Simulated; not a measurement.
Input for pinacolborane cation (C6H13BO2), SMILES CC1(C)OBOC1(C)C (connectivity only; charge and spin as stated), charge +1, multiplicity 2, B3LYP-D3(BJ)/def2-SVP.

Input for the program:
```yaml
crystal:
  periodic: [false, false, false]
  atoms:
    - {symbol: C, position_ang: [-1.25385398, -1.43296009, 0.45461629]}
    - {symbol: C, position_ang: [-0.83058029, 0.02612848, 0.15621090]}
    - {symbol: C, position_ang: [-1.51708512, 0.98020005, 1.09713092]}
    - {symbol: O, position_ang: [-1.07303961, 0.31905066, -1.16779683]}
    - {symbol: B, position_ang: [-0.00000000, 0.00000001, -1.95025070]}
    - {symbol: O, position_ang: [1.07303961, -0.31905066, -1.16779684]}
    - {symbol: C, position_ang: [0.83058029, -0.02612848, 0.15621090]}
    - {symbol: C, position_ang: [1.51708513, -0.98020006, 1.09713090]}
    - {symbol: C, position_ang: [1.25385397, 1.43296009, 0.45461629]}
    - {symbol: H, position_ang: [-2.32311129, -1.48782176, 0.24791282]}
    - {symbol: H, position_ang: [-0.74362446, -2.13172143, -0.20328583]}
    - {symbol: H, position_ang: [-1.07208160, -1.68378786, 1.49446452]}
    - {symbol: H, position_ang: [-2.59640218, 0.82970433, 1.03260518]}
    - {symbol: H, position_ang: [-1.34173907, 2.01813662, 0.82576405]}
    - {symbol: H, position_ang: [-1.21859455, 0.79902431, 2.12609554]}
    - {symbol: H, position_ang: [-0.00000000, 0.00000001, -3.10660694]}
    - {symbol: H, position_ang: [1.34173907, -2.01813662, 0.82576403]}
    - {symbol: H, position_ang: [2.59640219, -0.82970433, 1.03260516]}
    - {symbol: H, position_ang: [1.21859455, -0.79902433, 2.12609553]}
    - {symbol: H, position_ang: [0.74362445, 2.13172143, -0.20328582]}
    - {symbol: H, position_ang: [2.32311129, 1.48782176, 0.24791282]}
    - {symbol: H, position_ang: [1.07208161, 1.68378785, 1.49446453]}
basis:
  gaussian:
    orbitals: def2-SVP
hamiltonian:
  xc: b3lyp
  dispersion: d3bj
total_charge: 1
magnetization: {spin_polarized: true, initial_magnetization: 1}
relax: {f_tol: 0.002, max_steps: 200}
```

Log of the run:

```
Functional definition: B3LYP
integrals: 0.31 GiB planned
2165 factors; integrals over basis functions are off by at most 3.3e-4 eV
mean field: 2.24 GiB planned
mean field evaluation 1: about -11171.5913 eV, gradient 6.4e1 eV
mean field evaluation 2: about -11163.5952 eV, gradient 7.7e1 eV
mean field evaluation 4: about -11189.7098 eV, gradient 4.8e0 eV
mean field evaluation 8: about -11189.8716 eV, gradient 1.1e-1 eV
mean field evaluation 16: about -11189.8718 eV, gradient 8.6e-4 eV
mean field -11189.87183951 eV, -411.2202053343 hartree, gradient 2.1e-5 eV, S^2 0.754296; 0 other end points of the search recorded, 0 dependent functions left out
the calculation of the forces begins
reference -11189.87215761 eV, -411.2202170245 hartree; 35, 34 occupied and 156, 157 virtual orbitals, 2165 factors
relax step   1: F+E_penalty+E_count = -11190.87452544 eV  Δ(F+E_penalty+E_count) = +0.000e0 eV  max|allowed force component| = 8.621e-1 eV/Å  Δτ_max = 0.0000 Å  (37 SCF iters, accepted)
these checks for a lower state are left out or cut short: starts, cluster_reference, orbital_swaps, neighbouring_geometries, increment
integrals: 0.31 GiB planned
2165 factors; integrals over basis functions are off by at most 3.9e-4 eV
mean field: 2.24 GiB planned
mean field -11189.96735626 eV, -411.2237155102 hartree, gradient 2.3e-5 eV, S^2 0.754104; 0 other end points of the search recorded, 0 dependent functions left out
the calculation of the forces begins
[...]
the calculation of the forces begins
reference -11190.50372850 eV, -411.2434268264 hartree; 35, 34 occupied and 156, 157 virtual orbitals, 2165 factors
relax step  10: F+E_penalty+E_count = -11191.48450176 eV  Δ(F+E_penalty+E_count) = -6.307e-3 eV  max|allowed force component| = 5.052e-2 eV/Å  Δτ_max = 0.0182 Å  (35 SCF iters, accepted)
these checks for a lower state are left out or cut short: starts, cluster_reference, orbital_swaps, neighbouring_geometries, increment
integrals: 0.31 GiB planned
2165 factors; integrals over basis functions are off by at most 4.4e-4 eV
mean field: 2.21 GiB planned
mean field -11190.51029212 eV, -411.2436680352 hartree, gradient 1.1e-5 eV, S^2 0.753250; 0 other end points of the search recorded, 0 dependent functions left out
the calculation of the forces begins
reference -11190.51061757 eV, -411.2436799953 hartree; 35, 34 occupied and 156, 157 virtual orbitals, 2165 factors
relax step  11: F+E_penalty+E_count = -11191.48728625 eV  Δ(F+E_penalty+E_count) = -2.784e-3 eV  max|allowed force component| = 2.584e-2 eV/Å  Δτ_max = 0.0577 Å  (34 SCF iters, accepted)
these checks for a lower state are left out or cut short: starts, cluster_reference, orbital_swaps, neighbouring_geometries, increment
integrals: 0.31 GiB planned
2165 factors; integrals over basis functions are off by at most 4.8e-4 eV
mean field: 2.21 GiB planned
mean field -11189.69403546 eV, -411.2136711560 hartree, gradient 1.8e-5 eV, S^2 0.754741; 0 other end points of the search recorded, 0 dependent functions left out
the calculation of the forces begins
reference -11189.69435758 eV, -411.2136829939 hartree; 35, 34 occupied and 156, 157 virtual orbitals, 2165 factors
relax step  12: F+E_penalty+E_count = -11190.67331531 eV  Δ(F+E_penalty+E_count) = +8.140e-1 eV  max|allowed force component| = 3.378e0 eV/Å  Δτ_max = 0.1060 Å  (35 SCF iters, rejected (line search))
these checks for a lower state are left out or cut short: starts, cluster_reference, orbital_swaps, neighbouring_geometries, increment
integrals: 0.31 GiB planned
2165 factors; integrals over basis functions are off by at most 4.4e-4 eV
mean field: 2.21 GiB planned
mean field -11190.51197625 eV, -411.2437299259 hartree, gradient 1.1e-5 eV, S^2 0.753293; 0 other end points of the search recorded, 0 dependent functions left out
the calculation of the forces begins
reference -11190.51230157 eV, -411.2437418812 hartree; 35, 34 occupied and 156, 157 virtual orbitals, 2165 factors
relax step  13: F+E_penalty+E_count = -11191.48853561 eV  Δ(F+E_penalty+E_count) = -1.249e-3 eV  max|allowed force component| = 1.739e-2 eV/Å  Δτ_max = 0.0322 Å  (34 SCF iters, accepted)
these checks for a lower state are left out or cut short: starts, cluster_reference, orbital_swaps, neighbouring_geometries, increment
integrals: 0.31 GiB planned
2165 factors; integrals over basis functions are off by at most 4.4e-4 eV
mean field: 2.21 GiB planned
mean field evaluation 128: about -11190.5131 eV, gradient 1.3e-5 eV
mean field -11190.51310638 eV, -411.2437714572 hartree, gradient 1.3e-5 eV, S^2 0.753340; 0 other end points of the search recorded, 0 dependent functions left out
the calculation of the forces begins
reference -11190.51343149 eV, -411.2437834048 hartree; 35, 34 occupied and 156, 157 virtual orbitals, 2165 factors
relax step  14: F+E_penalty+E_count = -11191.48913647 eV  Δ(F+E_penalty+E_count) = -6.009e-4 eV  max|allowed force component| = 3.252e-2 eV/Å  Δτ_max = 0.0481 Å  (34 SCF iters, accepted)
these checks for a lower state are left out or cut short: starts, cluster_reference, orbital_swaps, neighbouring_geometries, increment
integrals: 0.31 GiB planned
2165 factors; integrals over basis functions are off by at most 4.4e-4 eV
mean field: 2.21 GiB planned
mean field -11190.51480823 eV, -411.2438339991 hartree, gradient 1.8e-5 eV, S^2 0.753337; 0 other end points of the search recorded, 0 dependent functions left out
the calculation of the forces begins
reference -11190.51513356 eV, -411.2438459547 hartree; 35, 34 occupied and 156, 157 virtual orbitals, 2165 factors
relax step  15: F+E_penalty+E_count = -11191.48940440 eV  Δ(F+E_penalty+E_count) = -2.679e-4 eV  max|allowed force component| = 2.029e-2 eV/Å  Δτ_max = 0.0152 Å  (29 SCF iters, accepted)
these checks for a lower state are left out or cut short: starts, cluster_reference, orbital_swaps, neighbouring_geometries, increment
integrals: 0.31 GiB planned
2165 factors; integrals over basis functions are off by at most 4.4e-4 eV
mean field: 2.21 GiB planned
mean field -11190.51414798 eV, -411.2438097353 hartree, gradient 1.5e-5 eV, S^2 0.753321; 0 other end points of the search recorded, 0 dependent functions left out
the calculation of the forces begins
reference -11190.51447322 eV, -411.2438216876 hartree; 35, 34 occupied and 156, 157 virtual orbitals, 2165 factors
relax step  16: F+E_penalty+E_count = -11191.48950833 eV  Δ(F+E_penalty+E_count) = -1.039e-4 eV  max|allowed force component| = 1.417e-2 eV/Å  Δτ_max = 0.0074 Å  (28 SCF iters, accepted)
these checks for a lower state are left out or cut short: starts, cluster_reference, orbital_swaps, neighbouring_geometries, increment
integrals: 0.31 GiB planned
2165 factors; integrals over basis functions are off by at most 4.4e-4 eV
mean field: 2.21 GiB planned
mean field -11190.51423839 eV, -411.2438130578 hartree, gradient 1.6e-5 eV, S^2 0.753323; 0 other end points of the search recorded, 0 dependent functions left out
the calculation of the forces begins
reference -11190.51456369 eV, -411.2438250123 hartree; 35, 34 occupied and 156, 157 virtual orbitals, 2165 factors
relax step  17: F+E_penalty+E_count = -11191.48956086 eV  Δ(F+E_penalty+E_count) = -5.253e-5 eV  max|allowed force component| = 8.547e-3 eV/Å  Δτ_max = 0.0080 Å  (28 SCF iters, accepted)
these checks for a lower state are left out or cut short: starts, cluster_reference, orbital_swaps, neighbouring_geometries, increment
integrals: 0.31 GiB planned
2165 factors; integrals over basis functions are off by at most 4.5e-4 eV
mean field: 2.21 GiB planned
mean field -11190.51449509 eV, -411.2438224915 hartree, gradient 1.1e-5 eV, S^2 0.753334; 0 other end points of the search recorded, 0 dependent functions left out
the calculation of the forces begins
reference -11190.51482045 eV, -411.2438344482 hartree; 35, 34 occupied and 156, 157 virtual orbitals, 2165 factors
relax step  18: F+E_penalty+E_count = -11191.48958013 eV  Δ(F+E_penalty+E_count) = -1.927e-5 eV  max|allowed force component| = 4.341e-3 eV/Å  Δτ_max = 0.0052 Å  (29 SCF iters, accepted)
these checks for a lower state are left out or cut short: starts, cluster_reference, orbital_swaps, neighbouring_geometries, increment
integrals: 0.31 GiB planned
2165 factors; integrals over basis functions are off by at most 4.4e-4 eV
mean field: 2.21 GiB planned
mean field evaluation 160: about -11190.5148 eV, gradient 7.7e-5 eV
mean field -11190.51481319 eV, -411.2438341814 hartree, gradient 7.7e-5 eV, S^2 0.753341; 0 other end points of the search recorded, 0 dependent functions left out
the calculation of the forces begins
reference -11190.51513861 eV, -411.2438461402 hartree; 35, 34 occupied and 156, 157 virtual orbitals, 2165 factors
relax step  19: F+E_penalty+E_count = -11191.48958498 eV  Δ(F+E_penalty+E_count) = -4.843e-6 eV  max|allowed force component| = 2.453e-3 eV/Å  Δτ_max = 0.0018 Å  (25 SCF iters, accepted)
these checks for a lower state are left out or cut short: starts, cluster_reference, orbital_swaps, neighbouring_geometries, increment
integrals: 0.31 GiB planned
2165 factors; integrals over basis functions are off by at most 4.4e-4 eV
mean field: 2.21 GiB planned
mean field -11190.51480780 eV, -411.2438339834 hartree, gradient 3.0e-5 eV, S^2 0.753343; 0 other end points of the search recorded, 0 dependent functions left out
the calculation of the forces begins
reference -11190.51513321 eV, -411.2438459420 hartree; 35, 34 occupied and 156, 157 virtual orbitals, 2165 factors
relax step  20: F+E_penalty+E_count = -11191.48958602 eV  Δ(F+E_penalty+E_count) = -1.044e-6 eV  max|allowed force component| = 1.063e-3 eV/Å  Δτ_max = 0.0009 Å  (24 SCF iters, accepted)
integrals: 0.31 GiB planned
2165 factors; integrals over basis functions are off by at most 4.4e-4 eV
mean field: 2.21 GiB planned
mean field -11190.51480780 eV, -411.2438339834 hartree, gradient 3.0e-5 eV, S^2 0.753343; 1 other end points of the search recorded, 0 dependent functions left out
the calculation of the forces begins
reference -11190.51513321 eV, -411.2438459420 hartree; 35, 34 occupied and 156, 157 virtual orbitals, 2165 factors
Total energy: -11191.48991143 eV, -411.2796683807 hartree
Atom 0 at    -1.401770    -1.485829     0.571834 Å, force    -0.000312     0.000103    -0.000238 eV/Å
Atom 1 at    -1.211759    -0.075490     0.139455 Å, force    -0.000194    -0.000044    -0.000183 eV/Å
Atom 2 at    -1.716999     1.047279     0.965989 Å, force    -0.000040    -0.000233    -0.000166 eV/Å
Atom 3 at    -1.147349     0.141560    -1.180115 Å, force     0.000138     0.000028     0.001063 eV/Å
Atom 4 at    -0.000000    -0.000000    -1.923182 Å, force     0.000000    -0.000000    -0.001044 eV/Å
Atom 5 at     1.147349    -0.141560    -1.180115 Å, force    -0.000138    -0.000028     0.001063 eV/Å
Atom 6 at     1.211759     0.075490     0.139455 Å, force     0.000194     0.000044    -0.000183 eV/Å
Atom 7 at     1.716999    -1.047279     0.965989 Å, force     0.000040     0.000233    -0.000166 eV/Å
Atom 8 at     1.401770     1.485829     0.571834 Å, force     0.000312    -0.000103    -0.000238 eV/Å
Atom 9 at    -2.475860    -1.727054     0.441273 Å, force     0.000297     0.000058     0.000168 eV/Å
Atom 10 at    -0.838108    -2.196076    -0.047767 Å, force     0.000032     0.000032     0.000058 eV/Å
Atom 11 at    -1.163402    -1.623318     1.634545 Å, force    -0.000015     0.000071    -0.000127 eV/Å
Atom 12 at    -2.824547     1.019534     0.929863 Å, force     0.000064    -0.000002    -0.000026 eV/Å
Atom 13 at    -1.405574     2.024235     0.576771 Å, force     0.000013     0.000043    -0.000027 eV/Å
Atom 14 at    -1.429365     0.934299     2.020355 Å, force    -0.000020    -0.000004    -0.000039 eV/Å
Atom 15 at     0.000000     0.000000    -3.110648 Å, force     0.000000    -0.000000     0.000077 eV/Å
Atom 16 at     1.405574    -2.024235     0.576771 Å, force    -0.000013    -0.000043    -0.000027 eV/Å
Atom 17 at     2.824547    -1.019534     0.929863 Å, force    -0.000064     0.000002    -0.000026 eV/Å
Atom 18 at     1.429365    -0.934299     2.020355 Å, force     0.000020     0.000004    -0.000039 eV/Å
Atom 19 at     0.838108     2.196076    -0.047767 Å, force    -0.000032    -0.000032     0.000058 eV/Å
Atom 20 at     2.475860     1.727054     0.441273 Å, force    -0.000297    -0.000058     0.000168 eV/Å
Atom 21 at     1.163402     1.623318     1.634545 Å, force     0.000015    -0.000071    -0.000127 eV/Å
Dipole moment:    -0.000000    -0.000000     0.501372 e Å
```

The calculation finished and met its thresholds.
